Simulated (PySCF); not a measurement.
Gas-phase reaction: 2 SiO2 + O2 + 4 SiCl3 → 6 SiOCl2

Energies from PySCF, thermal terms from the rigid-rotor harmonic-oscillator model, ideal gas at 1 bar. † marks an energy on the PBE0/def2-TZVP geometry and frequencies; other levels use their own. MP2 and CCSD(T) freeze the core. 6-31G* has spherical d functions here. Open shells (unrestricted): O2 (multiplicity 3), SiCl3 (multiplicity 2); the rest are closed-shell singlets. B3LYP is the form with VWN-RPA correlation. SiOCl2: computed as isolated molecules; such fragments, hydroxides, amides, oligomers or adducts are transient or little studied in the gas. MP2 isn't extrapolated to the basis-set limit; its ΔH°(298 K) is -810.1 kJ in def2-SVP and -924.5 kJ in def2-TZVPP. CCSD(T) isn't extrapolated to the basis-set limit; its ΔH°(298 K) is -771.5 kJ in def2-SVP and -886.5 kJ in def2-TZVPP. The harmonic model lacks anharmonicity and excited electronic states, which grow with temperature; levels with a mode under 35 cm⁻¹ are left out. Warning, large T1 diagnostic: SiO2 (CCSD(T)/def2-SVP†).

```
level               ΔE electronic, kJ  ΔH°(298 K), kJ  ΔS°(298 K), J/K  ΔG°(1200 K), kJ
------------------  -----------------  --------------  ---------------  ---------------
B3LYP/6-31G*                     -777            -769             -140             -597
CCSD(T)/def2-SVP†                -779            -771             -138             -602
MP2/def2-TZVPP†                  -933            -925             -138             -755
PBE0/def2-QZVP†                  -815            -807             -138             -637
PBE0/def2-TZVP                   -806            -798             -138             -629
ωB97M-V/def2-TZVP†               -901            -893             -138             -723
ωB97X-V/def2-TZVP†               -862            -854             -138             -684
```
ΔH° is lowest at MP2/def2-TZVPP† and highest at B3LYP/6-31G*. No reference value is set beside these.
